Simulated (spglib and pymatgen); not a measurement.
**RbV₃O₈ structure problem**

```
CELL_PARAMETERS angstrom
      5.00654     0.00000     0.00000
      0.00000     8.41690     0.00000
     -0.95592     0.00000     7.84887
ATOMIC_POSITIONS crystal
  Rb 0.06300 0.25000 0.93560
  Rb 0.93700 0.75000 0.06440
  V  0.43910 0.55410 0.68190
  V  0.56090 0.44590 0.31810
  V  0.56090 0.05410 0.31810
  V  0.43910 0.94590 0.68190
  V  0.07440 0.25000 0.42590
  V  0.92560 0.75000 0.57410
  O  0.11310 0.59980 0.72760
  O  0.88690 0.40020 0.27240
  O  0.88690 0.09980 0.27240
  O  0.11310 0.90020 0.72760
  O  0.43150 0.56500 0.17090
  O  0.56850 0.43500 0.82910
  O  0.56850 0.06500 0.82910
  O  0.43150 0.93500 0.17090
  O  0.12180 0.75000 0.42710
  O  0.87820 0.25000 0.57290
  O  0.58260 0.75000 0.75220
  O  0.41740 0.25000 0.24780
  O  0.68290 0.91230 0.50520
  O  0.31710 0.08770 0.49480
  O  0.31710 0.41230 0.49480
  O  0.68290 0.58770 0.50520
```

**Question.** Give the reciprocal lattice vectors (with 2π) and the volume of the Brillouin zone.

**Answer.** rows in 1/Å:
```
1.2550  0.0000  0.1528
0.0000  0.7465  0.0000
0.0000  0.0000  0.8005
```

Zone volume 0.7500 Å⁻³.

**Question.** How many irreducible k-points remain of a Γ-centred 8×4×6 mesh, with time reversal?

**Answer.** 78 of 192.

Coordinates from mp-16864 of the Materials Project (computed, not measured). Analysis: spglib and pymatgen, 0.01 Å.
